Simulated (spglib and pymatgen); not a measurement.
Simulated powder pattern, Co Kα, λ = 1.79026 Å (kinematic, ideal powder, no thermal factors, no anomalous dispersion; the 14 strongest lines at most, above 1 %, up to 2θ = 90°):

```csv
2θ (°),I/Imax (%)
25.47,23
26.70,52
28.82,67
28.96,97
29.04,100
37.23,48
37.35,24
37.41,21
44.94,27
45.10,26
45.39,26
48.57,23
48.62,23
54.22,18
```

### Question
Pick the candidate that matches the pattern.
(A) Na3GeTe3, P2₁/c (No. 14), a = 8.9134 Å, b = 13.0722 Å, c = 9.0703 Å, α = γ = 90.00°, β = 119.77°
(B) AlTeI7, Pc (No. 7), a = 7.4703 Å, b = 7.3125 Å, c = 16.4460 Å, α = γ = 90.00°, β = 103.22°
(C) Na3AlTe3, P2₁/c (No. 14), a = 8.0441 Å, b = 7.7546 Å, c = 16.1420 Å, α = γ = 90.00°, β = 119.47°
(D) Cs3AlTe3, P2₁/c (No. 14), a = 9.2103 Å, b = 14.6156 Å, c = 12.0518 Å, α = γ = 90.00°, β = 126.49°

### Answer
C, Na3AlTe3, P2₁/c (No. 14), a = 8.0441 Å, b = 7.7546 Å, c = 16.1420 Å, α = γ = 90.00°, β = 119.47°

Other candidates: Cs3AlTe3, DFT-relaxed, Materials Project mp-1193748; Na3GeTe3, DFT-relaxed, Materials Project mp-16930; AlTeI7, DFT-relaxed, Materials Project mp-29407.

The structure is the DFT-relaxed one (GGA, GGA+U or r2SCAN) of Materials Project entry mp-9680. By spglib and pymatgen, symprec 0.01 Å.
